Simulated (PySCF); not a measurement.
Gas-phase reaction: CH₃CHF₂ + C₂H₆ = 2 F + 2 C₂H₅

Computed with PySCF and rigid-rotor harmonic-oscillator thermochemistry at 1 bar. S°(298 K) at PBE0/def2-TZVP differs from the NASA 1993 table for C₂H₅ (+9 J/mol/K); whether the harmonic model or the table's entry is off was not settled. † marks an energy on the PBE0/def2-TZVP geometry and frequencies. MP2 and CCSD(T) freeze the core. Open shells (unrestricted): F (multiplicity 2, electronic degeneracy 6), C₂H₅ (multiplicity 2); the rest are closed-shell singlets. Spin-orbit splitting is ignored; it lowers the true energy and changes the entropy of F. B3LYP is the form with VWN-RPA correlation. MP2 isn't extrapolated to the basis-set limit; its ΔH°(298 K) is 992.4 kJ in def2-SVP and 1027.2 kJ in def2-TZVPP. CCSD(T) isn't extrapolated to the basis-set limit; its ΔH°(298 K) is 938.1 kJ in def2-SVP and 963.9 kJ in def2-TZVPP. The harmonic model lacks anharmonicity and excited electronic states, which grow with temperature; levels with a mode under 35 cm⁻¹ are left out. Internal rotation in CH₃CHF₂, C₂H₆, C₂H₅ is treated as a harmonic vibration of one conformer, which makes the entropy rough.

ΔH° and ΔS° at 298 K: B3LYP/def2-TZVP† 952 kJ, 325 J/K; CCSD(T)/def2-TZVPP† 964 kJ, 325 J/K; HF/def2-TZVP† 619 kJ, 325 J/K; M06-2X/def2-TZVP† 993 kJ, 325 J/K; MP2/def2-SVP† 992 kJ, 325 J/K; MP2/def2-TZVPP† 1027 kJ, 325 J/K.

Question: With the heat capacities included, give log10 K (1 bar) at 500, 1400, 1800, 2000, 2500 K from B3LYP/def2-TZVP†, CCSD(T)/def2-TZVPP†, HF/def2-TZVP†, M06-2X/def2-TZVP†, MP2/def2-SVP†, MP2/def2-TZVPP†.

Answer: 
```json
[
 {"T (K)": "500", "B3LYP/def2-TZVP†": "-82.3", "CCSD(T)/def2-TZVPP†": "-83.6", "HF/def2-TZVP†": "-47.5", "M06-2X/def2-TZVP†": "-86.6", "MP2/def2-SVP†": "-86.5", "MP2/def2-TZVPP†": "-90.2"},
 {"T (K)": "1400", "B3LYP/def2-TZVP†": "-17.8", "CCSD(T)/def2-TZVPP†": "-18.2", "HF/def2-TZVP†": "-5.3", "M06-2X/def2-TZVP†": "-19.3", "MP2/def2-SVP†": "-19.3", "MP2/def2-TZVPP†": "-20.6"},
 {"T (K)": "1800", "B3LYP/def2-TZVP†": "-9.8", "CCSD(T)/def2-TZVPP†": "-10.2", "HF/def2-TZVP†": "-0.1", "M06-2X/def2-TZVP†": "-11.0", "MP2/def2-SVP†": "-11.0", "MP2/def2-TZVPP†": "-12.0"},
 {"T (K)": "2000", "B3LYP/def2-TZVP†": "-7.0", "CCSD(T)/def2-TZVPP†": "-7.3", "HF/def2-TZVP†": "1.7", "M06-2X/def2-TZVP†": "-8.1", "MP2/def2-SVP†": "-8.1", "MP2/def2-TZVPP†": "-9.0"},
 {"T (K)": "2500", "B3LYP/def2-TZVP†": "-2.0", "CCSD(T)/def2-TZVPP†": "-2.3", "HF/def2-TZVP†": "5.0", "M06-2X/def2-TZVP†": "-2.9", "MP2/def2-SVP†": "-2.9", "MP2/def2-TZVPP†": "-3.6"}
]
```
